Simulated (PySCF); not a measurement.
Gas-phase reaction: 6 H2SiO = 2 Si2H6 + Si2O2 + 2 O2

Energies from PySCF, thermal terms from the rigid-rotor harmonic-oscillator model, ideal gas at 1 bar. † marks an energy on the PBE0/def2-TZVP geometry and frequencies; other levels use their own. Open shells (unrestricted): O2 (multiplicity 3); the rest are closed-shell singlets. B3LYP is the form with VWN-RPA correlation. H2SiO, Si2O2: computed as isolated molecules; such fragments, hydroxides, amides, oligomers or adducts are transient or little studied in the gas.

```json
[
 {"level": "B3LYP/def2-TZVP†", "ΔH°(298 K), kJ": "293"},
 {"level": "BLYP/def2-TZVP†", "ΔH°(298 K), kJ": "349"},
 {"level": "HF/def2-TZVP†", "ΔH°(298 K), kJ": "80"},
 {"level": "PBE/def2-SVP", "ΔH°(298 K), kJ": "114"},
 {"level": "r2SCAN/def2-TZVP†", "ΔH°(298 K), kJ": "…"},
 {"level": "LDA/def2-TZVP†", "ΔH°(298 K), kJ": "…"},
 {"level": "ωB97X-V/def2-TZVP†", "ΔH°(298 K), kJ": "…"}
]
```

Question: What belongs in the gaps?

Answer: 
- r2SCAN/def2-TZVP†, ΔH°(298 K), kJ: 241
- LDA/def2-TZVP†, ΔH°(298 K), kJ: 235
- ωB97X-V/def2-TZVP†, ΔH°(298 K), kJ: 201
